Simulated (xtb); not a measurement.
AlCl₂, charge +1, triplet, geometry from GFN2-xTB of the parent state (such geometries of metal compounds can be far from the true shape) (a state made from the parent by changing its charge; the spin is typed, not shown lowest).

xtb was given this input:
```
$ xtb mol.xyz --gfn 2 --chrg 1 --uhf 2 --json

# file mol.xyz
3

Al     0.42790656    -0.01574826     0.46996358
Cl     1.19006944     0.33144322    -1.40132717
Cl    -1.51729210    -0.31940043     1.04194326
```

Q: Give the partial charges in atom order at the level GFN2-xTB (xtb 6.7.1).

A: Al1 0.44, Cl2 0.28, Cl3 0.28

Q: Predict the total energy from GFN2-xTB.

A: -9.689595 Ha
